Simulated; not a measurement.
Input and output of a self-consistent single point for Sr2C (P1, 6 atoms in the cell) (unnamed code).

Level of theory: PBE (plane waves, PAW; the unnamed code).

```
Sr2C
1.0
    5.94221     0.00000     0.00000
    0.00000     5.94221     0.00000
    0.00000     0.00000     5.94221
Sr C
4 2
Direct
  0.74398   0.75308   0.75121
  0.75206   0.24608   0.25284
  0.24625   0.74975   0.25071
  0.25355   0.25660   0.74067
  0.99481   0.00005   0.99714
  0.50934   0.49445   0.50742
```

Reference input (self-consistent single point, DFT, PBE, plane waves, default PAW files): kpoints.mp_grid.grid = 5 5 5; hamiltonian.xc = pbe; hamiltonian.pseudopotentials = {kind: paw} (the program's default PAW files); scf.occupations.method = gaussian; scf.occupations.width = 0.1 eV. This run's input differs from it in these lines:

```diff
@@ -22,4 +22,4 @@
   occupations:
-    method: gaussian
-    width: 0.1
+    method: cold
+    width: 0.3
 output:
```

Output, abridged:

```
SCF iter   1: F=—  HF=-14673.492276 eV  |F-HF|=—  |Δ(HF+E_count)|=         —  Δρ=4.74e-3  dr2=1.33e-1  ethr=1.77e-3  ⟨swp⟩=9.7  Hψ=11282  notcnv=0
all-band conjugate gradients solve this SCF's bands
preconditioner: auto → Kerker (q_TF=auto, 2.134 Å⁻¹)
SCF iter   2: F=—  HF=-14673.478025 eV  |F-HF|=—  |Δ(HF+E_count)|=   1.43e-2  S|Δr|=    0.00e0  Δρ=1.65e-3  dr2=1.59e-2  ethr=2.77e-4  ⟨swp⟩=1.0  Hψ=2394  notcnv=0
   [... lines left out ...]
SCF iter   5: F=—  HF=-14673.477147 eV  |F-HF|=—  |Δ(HF+E_count)|=   7.84e-6  S|Δr|=    0.00e0  Δρ=4.53e-5  dr2=4.45e-6  ethr=5.10e-7  ⟨swp⟩=2.0  Hψ=2405  notcnv=0
SCF iter   6: F=—  HF=-14673.477158 eV  |F-HF|=—  |Δ(HF+E_count)|=   1.10e-5  S|Δr|=    0.00e0  Δρ=9.52e-6  dr2=2.14e-7  ethr=9.28e-9  ⟨swp⟩=2.2  Hψ=3306  notcnv=0
SCF iter   7: F=-14673.477158 eV  HF=-14673.477158 eV  |F-HF|=8.04e-9  |Δ(HF+E_count)|=   1.05e-7  S|Δr|=    0.00e0  Δρ=3.15e-6  dr2=3.18e-8  ethr=2.08e-10  ⟨swp⟩=7.5  Hψ=9582  notcnv=0
SCF 1 converged in 7 iterations: F = -14673.477158 eV  dr2 = 3.18e-8
Stability not checked (fill_not_monotonic)
Free energy (F): -14673.477158 eV
Internal energy: -14673.509257 eV  (E = F + TS)
E sigma→0 (E₀):  -14673.487858 eV
Entropy (-TS):   0.032099 eV (5.350 meV/atom)
Fermi energy:    5.427455 eV
--- Forces (eV/Å), atoms counted from 1 ---
  atom   1  Sr     0.04367198     0.04357767     0.06511147
  atom   2  Sr    -0.05073486     0.04653529    -0.07140118
  atom   3  Sr     0.09799608    -0.10446933     0.08106711
  atom   4  Sr    -0.34244295    -0.26363237     0.34277242
  atom   5  C      0.28911655     0.05797772    -0.06561526
  atom   6  C     -0.03762896     0.22001998    -0.35194099
--- Stress (GPa, compression-positive) ---
        0.750321       0.314377      -0.184664
        0.314377       0.766190       0.358314
       -0.184664       0.358314       0.742256
  P = ⅓ Tr σ = 0.7529 GPa (7.529 kbar)
  The stress holds the Pulay correction. Without it, at fixed plane waves, as pw.x and ABINIT print it: P = 0.7043 GPa
```

The run converged in 7 iterations. Against the reference run the free energy rises by 3.1 meV/atom, the pressure hardly changes (0.79 to 0.75 GPa) and the largest force moves little (0.550 to 0.552 eV/Å).

The starting cell was generated: these elements placed on a structure prototype, without a prior relaxation; it need not be a known phase or ordering of this composition. Its atoms were displaced at random. The unnamed code's pressure includes its estimate of the finite-basis (Pulay) stress.

Keys are those of the unnamed code.
